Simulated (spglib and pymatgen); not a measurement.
A powder of HoAsPt is hexagonal.

Simulated powder pattern, Cu Kα1, λ = 1.54056 Å (kinematic, ideal powder, no thermal factors, no anomalous dispersion; the 18 strongest lines at most, above 1 %, up to 2θ = 90°):

```
2θ (°)  I/Imax (%)
------  ----------
23.33          4.9
24.85           17
33.82          100
38.30           12
42.48           59
47.69           12
49.02          3.9
49.84          2.7
55.37           25
58.52          3.6
60.08          5.0
65.76           27
72.20           23
74.94          3.6
76.34          2.5
77.73           10
79.81          6.7
87.18          2.3
```

**Question.** What lattice and cell parameters give these lines?

**Answer.** Centring P, a = b = 4.252 Å, c = 15.242 Å, α = β = 90.00°, γ = 120.00°. Lines: 23.33° (0004), 24.85° (1 0 -1 1), 33.82° (1 0 -1 4), 38.30° (1 0 -1 5), 42.48° (1 1 -2 0), 47.69° (0008), 49.02° (1 1 -2 4), 49.84° (2 0 -2 1), 55.37° (2 0 -2 4), 58.52° (2 0 -2 5), 60.08° (1 0 -1 9), 65.76° (1 1 -2 8), 72.20° (2 1 -3 4), 74.94° (2 1 -3 5), 76.34° (2 0 -2 9), 77.73° (3 0 -3 0), 79.81° (1 0 -1 12), 87.18° (1 0 -1 13). The structure behind the pattern has space group P6₃/mmc (No. 194); the lines alone need not fix it.

Structure: Materials Project mp-1095550, relaxed with DFT. Analysis: spglib and pymatgen, 0.01 Å.
